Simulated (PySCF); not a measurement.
Gas-phase reaction: SnCl₃ + 2 H ⇌ SnH₂Cl₂ + Cl

Method: PySCF energies (xtb for GFN2) plus ideal-gas RRHO corrections (1 bar). † marks an energy on the PBE0/def2-TZVP geometry and frequencies; other levels use their own. Open shells (unrestricted): SnCl₃ (multiplicity 2), H (multiplicity 2), Cl (multiplicity 2); the rest are closed-shell singlets. GFN2 has no spin-polarisation term. Spin-orbit splitting is ignored; it lowers the true energy and changes the entropy of Cl. B3LYP is the form with VWN-RPA correlation. Sn: scalar-relativistic def2 core potential, no spin-orbit coupling. SnCl₃, SnH₂Cl₂: computed as isolated molecules; such fragments, hydroxides, amides, oligomers or adducts are transient or little studied in the gas.

| level | ΔH°(298 K), kJ |
|---|---|
| B3LYP/def2-TZVP† | -223 |
| GFN2-xTB | -206 |
| PBE/def2-TZVP† | … |
| PBE0/def2-SVP† | -202 |
| ωB97M-V/def2-TZVP† | … |

Q: Complete the blanks.

A: 
- PBE/def2-TZVP†, ΔH°(298 K), kJ: -180
- ωB97M-V/def2-TZVP†, ΔH°(298 K), kJ: -221
